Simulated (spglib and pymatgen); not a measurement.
Space group R-3c, hexagonal axes (No. 167); a = b = 10.900 Å, c = 11.302 Å, α = β = 90.00°, γ = 120.00°

```
atom  site  symmetry       x       y       z
----  ----  --------  ------  ------  ------
K      18e        .2  0.3809  0.3809  0.2500
Cr      6b       -3.  0.0000  0.0000  0.0000
H      36f         1  0.1526  0.0952  0.1773
O      36f         1  0.1571  0.1479  0.1063
```

Question: Which lines does a powder of this crystal give with Co Kα radiation (λ = 1.79026 Å)?

Answer: Simulated powder pattern, Co Kα, λ = 1.79026 Å (kinematic, ideal powder, no thermal factors, no anomalous dispersion; the 30 strongest lines at most, above 1 %, up to 2θ = 90°):

| 2θ (°) | d (Å) | I/Imax (%) | hkl |
|---|---|---|---|
| 18.91 | 5.450 | 17 | (1 1 -2 0) |
| 21.28 | 4.849 | 100 | (0 1 -1 2) |
| 33.05 | 3.147 | 57 | (3 0 -3 0) |
| 33.58 | 3.099 | 50 | (1 1 -2 3) |
| 34.52 | 3.017 | 15 | (1 2 -3 2) |
| 41.09 | 2.551 | 55 | (1 3 -4 1) |
| 43.34 | 2.424 | 17 | (0 2 -2 4) |
| 44.27 | 2.376 | 44 | (3 1 -4 2) |
| 47.67 | 2.215 | 17 | (2 1 -3 4) |
| 47.83 | 2.208 | 68 | (2 2 -4 3) |
| 48.54 | 2.178 | 8.1 | (0 4 -4 2) |
| 49.78 | 2.127 | 8.7 | (3 2 -5 1) |
| 55.91 | 1.909 | 5.6 | (1 2 -3 5) |
| 56.74 | 1.884 | 4.2 | (0006) |
| 60.37 | 1.780 | 14 | (1 1 -2 6) |
| 61.06 | 1.762 | 4.8 | (2 4 -6 1) |
| 62.77 | 1.719 | 28 | (3 2 -5 4) |
| 63.09 | 1.711 | 3.9 | (3 1 -4 5) |
| 63.49 | 1.701 | 13 | (4 2 -6 2) |
| 66.90 | 1.624 | 4.6 | (1 5 -6 2) |
| 69.35 | 1.573 | 11 | (6 0 -6 0) |
| 69.53 | 1.570 | 8.2 | (0 5 -5 4) |
| 70.58 | 1.550 | 11 | (2 2 -4 6) |
| 72.62 | 1.512 | 6.6 | (5 2 -7 0) |
| 73.48 | 1.496 | 5.7 | (3 4 -7 2) |
| 77.63 | 1.428 | 7.9 | (1 6 -7 1) |
| 79.47 | 1.400 | 4.0 | (4 2 -6 5) |
| 79.83 | 1.395 | 9.5 | (6 1 -7 2) |
| 80.17 | 1.390 | 9.9 | (1 4 -5 6)+(4 1 -5 6) |
| 81.29 | 1.374 | 7.1 | (1 3 -4 7) |

Coordinates from mp-504994 of the Materials Project (computed, not measured). Worked out with spglib and pymatgen to 0.01 Å.
